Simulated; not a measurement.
Rows from a G0W0 calculation on KSiF3 (cubic perovskite) (Pm-3m) (G0W0 on LDA, plane waves, PAW; 4×4×4 mesh, 56 empty bands, screening to 48 eV), in eV. Spin-orbit coupling is left out.

```
row                         k  band  start       Σx  Σc at the solution      Vxc
  A  (-0.500, -0.500, -0.500)    v2  0.968  -31.633               6.869  -23.948
  B  (-0.500, -0.500, -0.500)    v1  7.703  -23.715               1.752  -22.270
  C  (-0.500, -0.500, -0.500)    c1  7.973   -8.105              -4.151  -13.087
```

Question: Give the quasiparticle energies and the shift of each level.

The quasiparticle equation reads E = start + Σx + Σc(E) − Vxc.

```
row  E (eV)  shift (eV)
  A   0.152      −0.816
  B   8.009      +0.306
  C   8.805      +0.831
```

The gap over the computed points goes from 0.27 eV to 0.80 eV.

Limits: not at the basis limit; screening runs away on this mesh; coarse k mesh.

Measured cost: 4.1 s on 4 threads of Arm Neoverse V2, shared host (G0W0, LDA, KSiF3, 5 atoms, k-mesh 4×4×4, cutoff 420 eV, 56 empty bands, screening cutoff 48 eV, contour deformation).

[Paths, hosts, dates, memory and timing lines, banners, echoed tables and standing remarks are left out of the program output.]

[Logs are printed without paths, hosts, clocks, repeated set-up lines and the standing remarks that a program may print on its own settings, such as how far it seeks lower states.]

[Runs of the session that timed out or met a known fault of the program may be left out.]

[Cells called generated may have been cut or substituted from an entry of the Crystallography Open Database or the Materials Project.]

[Hosts, paths, dates, database ids (printed as entryN), source tags and the programs' standing remarks are cut or masked in the printed files.]
